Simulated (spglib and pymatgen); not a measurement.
An unreduced description of a crystal follows.

```xyz
9
Lattice="-4.8109 2.3405 -6.4523 -2.7352 -5.4639 -4.2078 -0.8889 6.6747 4.9913" Properties=species:S:1:pos:R:3 pbc="T T T"
Er    -4.2820     1.5522    -4.1530
Er    -5.6154    -0.4477    -7.2298
Er    -2.6928     3.3084     0.4840
Ir    -4.1854     5.7189    -0.4361
Ir    -5.4927     4.2742    -4.2506
Ir    -3.8011     1.0944    -1.2210
Sn    -5.2096     3.4184    -1.6185
Sn    -2.7020    -0.9351    -2.7095
Sn    -6.4907     2.5351    -6.1791
```

Problem. Reduce this cell to its standard setting and name the space group.

Solution. Hexagonal, point group -6m2, Pearson symbol hP9; the primitive cell holds 9 atoms. Sites, in one of the equivalent choices of origin:

Space group P-62m (No. 189); a = b = 7.419 Å, c = 3.901 Å, α = β = 90.00°, γ = 120.00°

| atom | site | symmetry | x | y | z |
|---|---|---|---|---|---|
| Er | 3g | m2m | 0.4052 | 0.4052 | 0.5000 |
| Sn | 3f | m2m | 0.0000 | 0.2606 | 0.0000 |
| Ir | 2c | -6.. | 0.3333 | 0.6667 | 0.0000 |
| Ir | 1b | -62m | 0.0000 | 0.0000 | 0.5000 |

The structure is the DFT-relaxed one (GGA, GGA+U or r2SCAN) of Materials Project entry mp-1078876. Worked out with spglib and pymatgen to 0.01 Å.
